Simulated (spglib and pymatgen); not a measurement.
CaNdAl3O7: one structure

Space group Cmm2 (No. 35); a = 10.979 Å, b = 11.138 Å, c = 5.164 Å, α = 90.00°, β = 90.00°, γ = 90.00°

```json
[
 {"atom": "Ca", "site": "4d", "symmetry": ".m.", "x": "0.3403", "y": "0.0000", "z": "0.5161"},
 {"atom": "Nd", "site": "4e", "symmetry": "m..", "x": "0.0000", "y": "0.1634", "z": "0.4905"},
 {"atom": "Al", "site": "4d", "symmetry": ".m.", "x": "0.1454", "y": "0.0000", "z": "0.9592"},
 {"atom": "Al", "site": "4e", "symmetry": "m..", "x": "0.0000", "y": "0.3583", "z": "0.0424"},
 {"atom": "Al", "site": "4c", "symmetry": "..2", "x": "0.2500", "y": "0.2500", "z": "0.9958"},
 {"atom": "O", "site": "8f", "symmetry": "1", "x": "0.2114", "y": "0.1253", "z": "0.8005"},
 {"atom": "O", "site": "8f", "symmetry": "1", "x": "0.1237", "y": "0.2834", "z": "0.1962"},
 {"atom": "O", "site": "4d", "symmetry": ".m.", "x": "0.1370", "y": "0.0000", "z": "0.2976"},
 {"atom": "O", "site": "4e", "symmetry": "m..", "x": "0.0000", "y": "0.3550", "z": "0.7051"},
 {"atom": "O", "site": "2b", "symmetry": "mm2", "x": "0.0000", "y": "0.5000", "z": "0.1888"},
 {"atom": "O", "site": "2a", "symmetry": "mm2", "x": "0.0000", "y": "0.0000", "z": "0.8110"}
]
```

List the strongest reflections for Cu Kα radiation (λ = 1.54184 Å).

Simulated powder pattern, Cu Kα, λ = 1.54184 Å (kinematic, ideal powder, no thermal factors, no anomalous dispersion; the 30 strongest lines at most, above 1 %, up to 2θ = 90°):

```json
[
 {"2θ (°)": "11.32", "I/Imax (%)": "32", "hkl": "(110)"},
 {"2θ (°)": "16.15", "I/Imax (%)": "41", "hkl": "(200)"},
 {"2θ (°)": "17.17", "I/Imax (%)": "17", "hkl": "(001)"},
 {"2θ (°)": "20.61", "I/Imax (%)": "18", "hkl": "(111)"},
 {"2θ (°)": "22.74", "I/Imax (%)": "9.3", "hkl": "(220)"},
 {"2θ (°)": "23.65", "I/Imax (%)": "49", "hkl": "(201)"},
 {"2θ (°)": "25.32", "I/Imax (%)": "15", "hkl": "(130)"},
 {"2θ (°)": "28.64", "I/Imax (%)": "35", "hkl": "(221)"},
 {"2θ (°)": "30.76", "I/Imax (%)": "100", "hkl": "(131)"},
 {"2θ (°)": "31.01", "I/Imax (%)": "57", "hkl": "(311)"},
 {"2θ (°)": "32.62", "I/Imax (%)": "12", "hkl": "(400)"},
 {"2θ (°)": "34.41", "I/Imax (%)": "9.0", "hkl": "(330)"},
 {"2θ (°)": "34.75", "I/Imax (%)": "12", "hkl": "(002)"},
 {"2θ (°)": "36.17", "I/Imax (%)": "13", "hkl": "(240)"},
 {"2θ (°)": "36.49", "I/Imax (%)": "12", "hkl": "(420)"},
 {"2θ (°)": "36.65", "I/Imax (%)": "9.4", "hkl": "(112)"},
 {"2θ (°)": "38.53", "I/Imax (%)": "9.4", "hkl": "(202)"},
 {"2θ (°)": "38.70", "I/Imax (%)": "20", "hkl": "(331)"},
 {"2θ (°)": "43.48", "I/Imax (%)": "23", "hkl": "(132)"},
 {"2θ (°)": "43.67", "I/Imax (%)": "10", "hkl": "(312)"},
 {"2θ (°)": "46.45", "I/Imax (%)": "13", "hkl": "(440)"},
 {"2θ (°)": "48.14", "I/Imax (%)": "9.1", "hkl": "(530)"},
 {"2θ (°)": "49.07", "I/Imax (%)": "8.8", "hkl": "(060)"},
 {"2θ (°)": "49.83", "I/Imax (%)": "8.6", "hkl": "(600)"},
 {"2θ (°)": "51.03", "I/Imax (%)": "18", "hkl": "(242)"},
 {"2θ (°)": "51.27", "I/Imax (%)": "16", "hkl": "(422)"},
 {"2θ (°)": "51.49", "I/Imax (%)": "16", "hkl": "(531)"},
 {"2θ (°)": "52.00", "I/Imax (%)": "9.4", "hkl": "(260)"},
 {"2θ (°)": "59.82", "I/Imax (%)": "15", "hkl": "(133)"},
 {"2θ (°)": "67.29", "I/Imax (%)": "13", "hkl": "(731)"}
]
```

The structure is the DFT-relaxed one (GGA, GGA+U or r2SCAN) of Materials Project entry mp-1227115. (spglib and pymatgen; tolerance 0.01 Å.)
